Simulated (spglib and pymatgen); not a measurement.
```
CeNdAl4
1.0
    0.00000     3.98489     3.98489
    3.98489     0.00000     3.98489
    3.98489     3.98489     0.00000
Ce Nd Al
1 1 4
Cartesian
  1.99245   1.99245   1.99245
  0.00000   0.00000   0.00000
  2.99369   4.97609   2.99369
  2.99369   2.99369   4.97609
  4.97609   4.97609   4.97609
  4.97609   2.99369   2.99369
```

Problem. Give the reciprocal lattice vectors (with 2π) and the volume of the Brillouin zone.

Solution. rows in 1/Å:
```
-0.7884   0.7884   0.7884
 0.7884  -0.7884   0.7884
 0.7884   0.7884  -0.7884
```

Zone volume 1.960 Å⁻³.

Problem. Reduce the Γ-centred 7×7×7 Monkhorst–Pack mesh by symmetry and time reversal: how many points are left?

Solution. 20 of 343.

Problem. Which high-symmetry points and path would a band plot use?

Solution. One answer among several that fit: the path of Hinuma et al. (seekpath, lattice type cF2): Γ–X, X–U, K–Γ, Γ–L, L–W, W–X.

```csv
point,k1,k2,k3
Γ,0.0000,0.0000,0.0000
X,0.5000,0.0000,0.5000
U,0.6250,0.2500,0.6250
K,0.3750,0.3750,0.7500
L,0.5000,0.5000,0.5000
W,0.5000,0.2500,0.7500
```

Coordinates from mp-1226518 of the Materials Project (computed, not measured). By spglib and pymatgen, symprec 0.01 Å.
